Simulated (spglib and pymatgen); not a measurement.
```cif
data_AlCu4Tb
_chemical_formula_sum 'Tb1 Al1 Cu4'
_space_group_name_H-M_alt 'P-6m2'
_space_group_IT_number 187
_space_group_name_Hall 'P -6 2'
_cell_length_a 5.18313
_cell_length_b 5.18313
_cell_length_c 4.03477
_cell_angle_alpha 90.000
_cell_angle_beta 90.000
_cell_angle_gamma 120.000
loop_
_atom_site_label
_atom_site_type_symbol
_atom_site_symmetry_multiplicity
_atom_site_Wyckoff_symbol
_atom_site_fract_x
_atom_site_fract_y
_atom_site_fract_z
_atom_site_occupancy
Tb1 Tb 1 a 0.00000 0.00000 0.00000 1
Al1 Al 1 c 0.33333 0.66667 0.00000 1
Cu1 Cu 1 e 0.66667 0.33333 0.00000 1
Cu2 Cu 3 k 0.50105 0.00210 0.50000 1
```

Question: Which lines does a powder of this crystal give with Cu Kα1 radiation (λ = 1.54056 Å)?

Answer: Simulated powder pattern, Cu Kα1, λ = 1.54056 Å (kinematic, ideal powder, no thermal factors, no anomalous dispersion; the 30 strongest lines at most, above 1 %, up to 2θ = 90°):

```json
[
 {"2θ (°)": "19.76", "I/Imax (%)": "9.0", "hkl": "(1 0 -1 0)"},
 {"2θ (°)": "22.01", "I/Imax (%)": "1.7", "hkl": "(0001)"},
 {"2θ (°)": "29.75", "I/Imax (%)": "78", "hkl": "(1 0 -1 1)"},
 {"2θ (°)": "34.58", "I/Imax (%)": "27", "hkl": "(1 1 -2 0)"},
 {"2θ (°)": "40.14", "I/Imax (%)": "53", "hkl": "(2 0 -2 0)"},
 {"2θ (°)": "41.37", "I/Imax (%)": "100", "hkl": "(1 1 -2 1)"},
 {"2θ (°)": "44.89", "I/Imax (%)": "27", "hkl": "(0002)"},
 {"2θ (°)": "46.25", "I/Imax (%)": "6.9", "hkl": "(2 0 -2 1)"},
 {"2θ (°)": "49.49", "I/Imax (%)": "1.9", "hkl": "(1 0 -1 2)"},
 {"2θ (°)": "54.00", "I/Imax (%)": "1.3", "hkl": "(2 1 -3 0)"},
 {"2θ (°)": "57.88", "I/Imax (%)": "12", "hkl": "(1 1 -2 2)"},
 {"2θ (°)": "59.01", "I/Imax (%)": "22", "hkl": "(2 1 -3 1)"},
 {"2θ (°)": "61.78", "I/Imax (%)": "28", "hkl": "(2 0 -2 2)"},
 {"2θ (°)": "61.97", "I/Imax (%)": "5.0", "hkl": "(3 0 -3 0)"},
 {"2θ (°)": "66.61", "I/Imax (%)": "23", "hkl": "(3 0 -3 1)"},
 {"2θ (°)": "72.77", "I/Imax (%)": "1.2", "hkl": "(2 1 -3 2)"},
 {"2θ (°)": "72.95", "I/Imax (%)": "17", "hkl": "(2 2 -4 0)"},
 {"2θ (°)": "73.44", "I/Imax (%)": "5.7", "hkl": "(1 0 -1 3)"},
 {"2θ (°)": "79.73", "I/Imax (%)": "4.8", "hkl": "(3 0 -3 2)"},
 {"2θ (°)": "80.37", "I/Imax (%)": "13", "hkl": "(1 1 -2 3)"},
 {"2θ (°)": "80.71", "I/Imax (%)": "8.9", "hkl": "(3 1 -4 1)"},
 {"2θ (°)": "86.69", "I/Imax (%)": "5.4", "hkl": "(4 0 -4 0)"},
 {"2θ (°)": "89.90", "I/Imax (%)": "20", "hkl": "(2 2 -4 2)"}
]
```

Structure: Materials Project mp-1217579, relaxed with DFT. By spglib and pymatgen, symprec 0.01 Å.
